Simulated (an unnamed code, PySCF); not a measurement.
Species: SiF3, charge 1, multiplicity 1. 
Structure (B3LYP-D3(BJ)/def2-TZVP (unnamed code) minimum search):
```xyz
4

F      1.5222    -0.0245     0.0267
Si     0.0000     0.0000     0.0000
F     -0.7399     1.3307    -0.0084
F     -0.7822    -1.3062    -0.0183
```
Charge +1, spin multiplicity 1.

Total electronic energies in hartree. Valence correlation only, unless marked. Spin-orbit coupling is left out. Non-relativistic. CBS(X,Y): correlation extrapolated as X^-3; Hartree-Fock from the larger set. [CCSD(T)-MP2]/basis is that difference in the basis named.

```tsv
level	program	energy (Eh)
HF/6-31G*	unnamed code	-587.05586
HF/cc-pV(D+d)Z	unnamed code	-587.06206
revPBE/def2-TZVPD	unnamed code	-588.81166
TPSS-D4/def2-TZVPD	PySCF + dftd4	-589.01546
M06-L-D4/def2-TZVPD	PySCF + dftd4	-588.92447
r2SCAN-D3(BJ)/def2-TZVPD	unnamed code + dftd3	-588.83653
B3LYP/def2-TZVPD	unnamed code	-588.99556
PBE0-D3(BJ)/def2-TZVP	unnamed code + dftd3	-588.57126
PBE0-D4/def2-TZVP	unnamed code + dftd4	-588.57130
PBE0/def2-QZVPP	unnamed code	-588.59789
TPSSh-D4/def2-TZVPD	PySCF + dftd4	-588.97843
B2GP-PLYP/def2-TZVPD	unnamed code	-588.63070
MP2/STO-3G	unnamed code	-579.62460
MP2/aug-cc-pV(T+d)Z	unnamed code	-588.09277
RI-MP2/aug-cc-pV(T+d)Z	unnamed code	-588.09247
RI-MP2/cc-pV(Q+d)Z	unnamed code	-588.17645
SCS-MP2/cc-pV(Q+d)Z	unnamed code	-588.15766
CCSD/cc-pV(T+d)Z	unnamed code	-588.06360
CCSD/CBS(cc-pV(T+d)Z,cc-pV(Q+d)Z)	unnamed code	-588.2213
CCSD(T) with core electrons (1s frozen past Ne)/cc-pwCVTZ	unnamed code	-588.53853
RI-MP2/CBS(aug-cc-pV(T+d)Z,aug-cc-pV(Q+d)Z)+[CCSD(T)-MP2]/aug-cc-pV(D+d)Z	unnamed code	-588.2553
RI-MP2/CBS(cc-pV(T+d)Z,cc-pV(Q+d)Z)+[CCSD(T)-MP2]/cc-pV(D+d)Z	unnamed code	-588.2450
CCSD(T)/CBS(cc-pV(T+d)Z,cc-pV(Q+d)Z)	unnamed code	-588.2537
```

Totals of different functionals don't rank their quality; only differences between species are comparable.
